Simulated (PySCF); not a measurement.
Gas-phase reaction: (HBO2)3 + 6 CH4 + 3 CO ⇌ 3 B(OCH3)3

Method: PySCF energies plus ideal-gas RRHO corrections (1 bar). † marks an energy on the PBE0/def2-TZVP geometry and frequencies; other levels use their own. CCSD(T) freezes the core. All species are closed-shell singlets. CCSD(T) isn't extrapolated to the basis-set limit.

PBE0/def2-TZVP gives ΔH°(298 K) = 217 kJ.

Question: What do ωB97X-V/def2-TZVP†, r2SCAN/def2-TZVP†, CCSD(T)/def2-SVP† give?

Answer: ωB97X-V/def2-TZVP†: 238 kJ; r2SCAN/def2-TZVP†: 240 kJ; CCSD(T)/def2-SVP†: 350 kJ. For scale, ΔH°(298 K) is 217 kJ at this level, 298 kJ at ωB97M-V/def2-TZVP†, and runs from -63 to 474 kJ over the 16 levels computed († marks an energy on the PBE0/def2-TZVP geometry).
